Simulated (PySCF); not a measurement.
Computed shifts of a molecule C2H3BO3, PBE/pcSseg-1 (PySCF), GIAO, gas phase, equivalent atoms averaged, in ppm (number of nuclei): ¹³C: 234.3 (1), 90.1 (1). ¹H: 4.85 (2), 4.03 (1). References: ¹⁷O against H2O (σ = 334.3 ppm); ¹³C against TMS (σ = 182.0 ppm); ¹¹B against BF3 (σ = 83.9 ppm); ¹H against TMS (σ = 31.49 ppm), references at their B3LYP-D3(BJ)/def2-TZVP geometries, non-relativistic. The structure is a stationary point at PBE0-D3(BJ)/def2-SVP. One conformer was computed; it need not be the lowest.

Task: Which molecule gave these data?
A) O=CB1OCO1
B) O=C1OCB1O
C) O=C1CB(O)O1
D) O=C1COB1O

Result: D, O=C1COB1O
